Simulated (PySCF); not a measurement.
Gas-phase reaction: 2 In(CH₃)₃ + C₄H₈ (cyclic) = 2 InCH₃ + 2 C₄H₁₀ (isobutane)

Method: PySCF energies plus ideal-gas RRHO corrections (1 bar). † marks an energy on the PBE0/def2-TZVP geometry and frequencies. MP2 freezes the core. All species are closed-shell singlets. B3LYP is the form with VWN-RPA correlation. In: scalar-relativistic def2 core potential, no spin-orbit coupling. Methyl groups turn as free rotors in In(CH₃)₃. InCH₃: computed as isolated molecules; such fragments, hydroxides, amides, oligomers or adducts are transient or little studied in the gas. MP2 isn't extrapolated to the basis-set limit; its ΔH°(298 K) is -148.0 kJ in def2-SVP and -108.0 kJ in def2-TZVPP. The harmonic model lacks anharmonicity and excited electronic states, which grow with temperature; levels with a mode under 35 cm⁻¹ are left out. Internal rotation in C₄H₁₀ (isobutane) is treated as a harmonic vibration of one conformer, which makes the entropy rough. Soft modes under 120 cm⁻¹ make the harmonic entropy rough for In(CH₃)₃.

| level | ΔE electronic, kJ | ΔH°(298 K), kJ | ΔS°(298 K), J/K | ΔG°(600 K), kJ |
|---|---|---|---|---|
| B3LYP/def2-TZVP† | -194 | -173 | 100 | -231 |
| BLYP/def2-TZVP† | -201 | -180 | 100 | -238 |
| MP2/def2-SVP† | -169 | -148 | 100 | -207 |
| LDA/def2-TZVP† | -129 | -108 | 100 | -167 |
| ωB97M-V/def2-TZVP† | -138 | -117 | 100 | -175 |
| ωB97X-V/def2-TZVP† | -129 | -108 | 100 | -167 |
ΔH° is lowest at BLYP/def2-TZVP† and highest at LDA/def2-TZVP†. No reference value is set beside these.
